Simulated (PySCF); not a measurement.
Gas-phase reaction: BH2Cl + BCl3 = 2 HCl + 2 BCl

Method: PySCF energies plus ideal-gas RRHO corrections (1 bar). † marks an energy on the PBE0/def2-TZVP geometry and frequencies; other levels use their own. CCSD(T) freezes the core. 6-31G* has spherical d functions here. All species are closed-shell singlets. B3LYP is the form with VWN-RPA correlation. BH2Cl: computed as isolated molecules; such fragments, hydroxides, amides, oligomers or adducts are transient or little studied in the gas. CCSD(T) isn't extrapolated to the basis-set limit; its ΔH°(298 K) is 665.3 kJ in def2-SVP and 641.6 kJ in def2-TZVPP. The harmonic model lacks anharmonicity and excited electronic states, which grow with temperature; levels with a mode under 35 cm⁻¹ are left out.

| level | ΔE electronic, kJ | ΔH°(298 K), kJ | ΔS°(298 K), J/K | ΔG°(2000 K), kJ |
|---|---|---|---|---|
| B3LYP/6-31G* | 747 | 726 | 277 | 172 |
| B3LYP/def2-TZVP† | 695 | 676 | 276 | 124 |
| BLYP/def2-TZVP† | 669 | 650 | 276 | 98 |
| CCSD(T)/def2-SVP† | 684 | 665 | 276 | 114 |
| CCSD(T)/def2-TZVPP† | 661 | 642 | 276 | 90 |
| HF/def2-TZVP† | 655 | 636 | 276 | 84 |
| M06-2X/def2-TZVP† | 717 | 698 | 276 | 146 |
| PBE0/def2-QZVP† | 725 | 706 | 276 | 154 |
| PBE0/def2-TZVP | 733 | 714 | 276 | 162 |
| r2SCAN/def2-TZVP† | 742 | 723 | 276 | 171 |
| LDA/def2-TZVP† | 798 | 779 | 276 | 227 |
ΔH° is lowest at HF/def2-TZVP† and highest at LDA/def2-TZVP†. No reference value is set beside these.
